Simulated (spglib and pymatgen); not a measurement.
K2InAgCl6 in Fm-3m

Space group Fm-3m (No. 225); a = 10.497 Å, b = 10.497 Å, c = 10.497 Å, α = 90.00°, β = 90.00°, γ = 90.00°

```
atom  site  symmetry       x       y       z
----  ----  --------  ------  ------  ------
K       8c      -43m  0.2500  0.2500  0.2500
In      4a      m-3m  0.0000  0.0000  0.0000
Ag      4b      m-3m  0.5000  0.5000  0.5000
Cl     24e      4m.m  0.0000  0.0000  0.2426
```

Problem. Expand the sites to the full conventional cell.

Solution. 40 atoms, in fractional coordinates:

```csv
atom,x,y,z
K,0.2500,0.2500,0.2500
K,0.2500,0.2500,0.7500
K,0.2500,0.7500,0.2500
K,0.2500,0.7500,0.7500
K,0.7500,0.2500,0.2500
K,0.7500,0.2500,0.7500
K,0.7500,0.7500,0.2500
K,0.7500,0.7500,0.7500
In,0.0000,0.0000,0.0000
In,0.0000,0.5000,0.5000
In,0.5000,0.0000,0.5000
In,0.5000,0.5000,0.0000
Ag,0.0000,0.0000,0.5000
Ag,0.0000,0.5000,0.0000
Ag,0.5000,0.0000,0.0000
Ag,0.5000,0.5000,0.5000
Cl,0.0000,0.0000,0.2426
Cl,0.0000,0.0000,0.7574
Cl,0.0000,0.2426,0.0000
Cl,0.0000,0.2574,0.5000
Cl,0.0000,0.5000,0.2574
Cl,0.0000,0.5000,0.7426
Cl,0.0000,0.7426,0.5000
Cl,0.0000,0.7574,0.0000
Cl,0.2426,0.0000,0.0000
Cl,0.2426,0.5000,0.5000
Cl,0.2574,0.0000,0.5000
Cl,0.2574,0.5000,0.0000
Cl,0.5000,0.0000,0.2574
Cl,0.5000,0.0000,0.7426
Cl,0.5000,0.2426,0.5000
Cl,0.5000,0.2574,0.0000
Cl,0.5000,0.5000,0.2426
Cl,0.5000,0.5000,0.7574
Cl,0.5000,0.7426,0.0000
Cl,0.5000,0.7574,0.5000
Cl,0.7426,0.0000,0.5000
Cl,0.7426,0.5000,0.0000
Cl,0.7574,0.0000,0.0000
Cl,0.7574,0.5000,0.5000
```

Coordinates from mp-1110874 of the Materials Project (computed, not measured). By spglib and pymatgen, symprec 0.01 Å.
